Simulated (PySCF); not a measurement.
Gas-phase reaction: 2 CH3SiH2 + Si2H6 + 4 HNC → 3 H3SiCCH + Si(NH2)4

Method: PySCF energies plus ideal-gas RRHO corrections (1 bar). † marks an energy on the PBE0/def2-TZVP geometry and frequencies; other levels use their own. MP2 and CCSD(T) freeze the core. 6-31G* has spherical d functions here. Open shells (unrestricted): CH3SiH2 (multiplicity 2); the rest are closed-shell singlets. B3LYP is the form with VWN-RPA correlation. CH3SiH2, Si(NH2)4: computed as isolated molecules; such fragments, hydroxides, amides, oligomers or adducts are transient or little studied in the gas. MP2 isn't extrapolated to the basis-set limit; its ΔH°(298 K) is -674.7 kJ in def2-SVP and -832.0 kJ in def2-TZVPP. CCSD(T) isn't extrapolated to the basis-set limit. The harmonic model lacks anharmonicity and excited electronic states, which grow with temperature; levels with a mode under 35 cm⁻¹ are left out. Internal rotation in CH3SiH2, Si2H6, Si(NH2)4 is treated as a harmonic vibration of one conformer, which makes the entropy rough.

ΔH° and ΔS° at 298 K: B3LYP/6-31G* -647 kJ, -493 J/K; CCSD(T)/def2-SVP† -598 kJ, -489 J/K; MP2/def2-TZVPP† -832 kJ, -489 J/K; PBE/def2-SVP -657 kJ, -481 J/K; LDA/def2-TZVP† -898 kJ, -489 J/K.

Problem. With the heat capacities included, give log10 K (1 bar) at 500, 800, 1200, 1800, 2000 K from B3LYP/6-31G*, CCSD(T)/def2-SVP†, MP2/def2-TZVPP†, PBE/def2-SVP, LDA/def2-TZVP†.

Solution. 
```json
[
 {"T (K)": "500", "B3LYP/6-31G*": "41.8", "CCSD(T)/def2-SVP†": "36.9", "MP2/def2-TZVPP†": "61.4", "PBE/def2-SVP": "43.6", "LDA/def2-TZVP†": "68.3"},
 {"T (K)": "800", "B3LYP/6-31G*": "16.6", "CCSD(T)/def2-SVP†": "13.6", "MP2/def2-TZVPP†": "28.9", "PBE/def2-SVP": "18.0", "LDA/def2-TZVP†": "33.2"},
 {"T (K)": "1200", "B3LYP/6-31G*": "2.7", "CCSD(T)/def2-SVP†": "0.8", "MP2/def2-TZVPP†": "11.0", "PBE/def2-SVP": "4.0", "LDA/def2-TZVP†": "13.9"},
 {"T (K)": "1800", "B3LYP/6-31G*": "-6.3", "CCSD(T)/def2-SVP†": "-7.5", "MP2/def2-TZVPP†": "-0.8", "PBE/def2-SVP": "-5.2", "LDA/def2-TZVP†": "1.2"},
 {"T (K)": "2000", "B3LYP/6-31G*": "-8.1", "CCSD(T)/def2-SVP†": "-9.2", "MP2/def2-TZVPP†": "-3.1", "PBE/def2-SVP": "-7.0", "LDA/def2-TZVP†": "-1.3"}
]
```
